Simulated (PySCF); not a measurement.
Gas-phase reaction: Ge(CH3)4 + 6 O = GeH2 + 3 HCOOH + CH4

Computed with PySCF (xtb for GFN2) and rigid-rotor harmonic-oscillator thermochemistry at 1 bar. † marks an energy on the PBE0/def2-TZVP geometry and frequencies; other levels use their own. Open shells (unrestricted): O (multiplicity 3, electronic degeneracy 9); the rest are closed-shell singlets. GFN2 has no spin-polarisation term. Spin-orbit splitting is ignored; it lowers the true energy and changes the entropy of O. Ge: all electrons, no relativistic terms. GeH2: computed as isolated molecules; such fragments, hydroxides, amides, oligomers or adducts are transient or little studied in the gas. The harmonic model lacks anharmonicity and excited electronic states, which grow with temperature; levels with a mode under 35 cm⁻¹ are left out. Internal rotation in Ge(CH3)4, HCOOH is treated as a harmonic vibration of one conformer, which makes the entropy rough.

| level | ΔE electronic, kJ | ΔH°(298 K), kJ | ΔS°(298 K), J/K | ΔG°(1600 K), kJ |
|---|---|---|---|---|
| GFN2-xTB | -4612 | -4609 | -207 | -4195 |
| HF/def2-TZVP† | -1138 | -1121 | -197 | -716 |
| PBE0/def2-SVP† | -2365 | -2347 | -197 | -1942 |
| PBE0/def2-TZVP | -2320 | -2302 | -197 | -1898 |
| r2SCAN/def2-TZVP† | -2358 | -2341 | -197 | -1936 |
ΔH° is lowest at GFN2-xTB and highest at HF/def2-TZVP†. No reference value is set beside these.
